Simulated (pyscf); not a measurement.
Single points on ωB97X-D3(BJ)/def2-SVP structures (PySCF, gas phase).

Question: For the elementary gas-phase step HO–SiH(SiH₃)–GeH₃ (SMILES O[SiH]([SiH3])[GeH3]) + H₂ (SMILES [H][H]) + HF (SMILES F) → H₃Si–SiH₂–GeH₃ (SMILES [SiH3][SiH2][GeH3]) + H₂O (SMILES O) + HF (SMILES F) (singlet surface; O–Si, H–H, F–H broken, H–Si, H–O, F–H formed), what barrier and reaction energy does ωB97M-D3(BJ)/def2-TZVP give, measured from the separated reactants?

Answer: ΔE‡ = 32.9 kcal/mol, ΔE = +12.5 kcal/mol. Zero-point energy shifts the barrier by +5.1 kcal/mol. It is a multi-bond step, with an imaginary mode of 1035i cm⁻¹. On the reactant side the descent ends in a bound adduct (not fully relaxed), 10.6 kcal/mol under the separated species and 44.1 kcal/mol under the saddle at ωB97X-D3(BJ)/def2-TZVP. On the product side the descent ends in a complex, 8.0 kcal/mol under the separated species and 28.5 kcal/mol under the saddle at ωB97X-D3(BJ)/def2-TZVP. This is the saddle that the search found; another between the same sides may lie lower. Elements up to Kr have no core potential and no relativistic terms here.
